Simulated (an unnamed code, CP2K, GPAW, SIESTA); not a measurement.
Code comparison for CdTe (P6_3mc, 4 atoms in the cell)

Band-structure calculation.

```
CELL_PARAMETERS angstrom
      4.63327     0.00000     0.00000
     -2.31664     4.01253     0.00000
      0.00000     0.00000     7.60243
ATOMIC_POSITIONS crystal
  Cd 0.33333 0.66667 0.00036
  Cd 0.66667 0.33333 0.50036
  Te 0.33333 0.66667 0.37464
  Te 0.66667 0.33333 0.87464
```

Shared settings, as the unnamed code writes them: kpoints.mp_grid.grid = 6 6 3; scf.occupations.method = fixed. Potentials and cutoffs stand in the table.

```json
[
 {"code": "SIESTA", "model": "LDA PW92, numerical atomic orbitals DZP, PseudoDojo LDA standard norm-conserving potentials (rewritten from UPF to PSML)", "gap along the path (eV)": "0.66", "smallest direct gap (eV)": "0.66", "cutoff": "grid 350 Ry"},
 {"code": "CP2K", "model": "LDA (Pade form), GPW, DZVP-MOLOPT-SR-GTH basis, GTH-PADE potentials (GTH_POTENTIALS)", "gap along the path (eV)": "0.52", "smallest direct gap (eV)": "0.52", "cutoff": "grid 500 Ry"},
 {"code": "unnamed code", "model": "LDA (PW92), default PAW files made with PBE", "gap along the path (eV)": "0.43", "smallest direct gap (eV)": "0.43", "cutoff": "30.9 Ry"},
 {"code": "GPAW", "model": "LDA (Perdew-Wang 92), GPAW PAW datasets LDA (gpaw-data 1.0.1)", "gap along the path (eV)": "0.44", "smallest direct gap (eV)": "0.44", "cutoff": "600 eV"}
]
```

On the unnamed code's run: spin-orbit coupling is off.

The spread over the programs that give each value: gap along the path within 0.23 eV; smallest direct gap within 0.23 eV.

SIESTA and CP2K use small atom-centred bases, whose incompleteness enters pressures, forces and empty levels differently from a plane-wave cutoff.

In the gap along the path, SIESTA stands apart from the plane-wave programs.

The starting cell comes from a database of computed structures (which also holds hypothetical and non-ambient phases and stackings), without a prior relaxation at this level.

Left out of this page: Quantum ESPRESSO and Elk (not drawn, or without a comparable value); ABINIT (failed or unconverged).

Keys are those of the unnamed code.
